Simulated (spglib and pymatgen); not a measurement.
**TaGaNi$_{6}$: a form to analyse**

An unreduced description of a crystal follows.

```
TaGaNi6
1.0
    0.63790     8.45484     2.19542
   -2.87371     1.97460    -0.87953
   -4.90175     0.01815     1.35435
Ga Ni Ta
1 6 1
Direct
  0.82366   0.32263   0.91000
  0.82366   0.32263   0.41000
  0.07037   0.32921   0.65671
  0.07037   0.32921   0.15671
  0.57695   0.31605   0.16329
  0.57695   0.31605   0.66329
  0.32366   0.32263   0.91000
  0.32366   0.32263   0.41000
```

Task: Find the space group, the conventional cell and the occupied Wyckoff positions.

Result: Tetragonal, point group 4/mmm, Pearson symbol tP8; the primitive cell holds 8 atoms. Sites, in one of the equivalent choices of origin:

Space group P4/mmm (No. 123); a = 3.596 Å, b = 3.596 Å, c = 7.131 Å, α = 90.00°, β = 90.00°, γ = 90.00°

```
atom  site  symmetry       x       y       z
----  ----  --------  ------  ------  ------
Ta      1b     4/mmm  0.0000  0.0000  0.5000
Ga      1a     4/mmm  0.0000  0.0000  0.0000
Ni      1c     4/mmm  0.5000  0.5000  0.0000
Ni      1d     4/mmm  0.5000  0.5000  0.5000
Ni      4i      2mm.  0.0000  0.5000  0.2467
```

The structure is the DFT-relaxed one (GGA, GGA+U or r2SCAN) of Materials Project entry mp-1217921. Analysis: spglib and pymatgen, 0.01 Å.
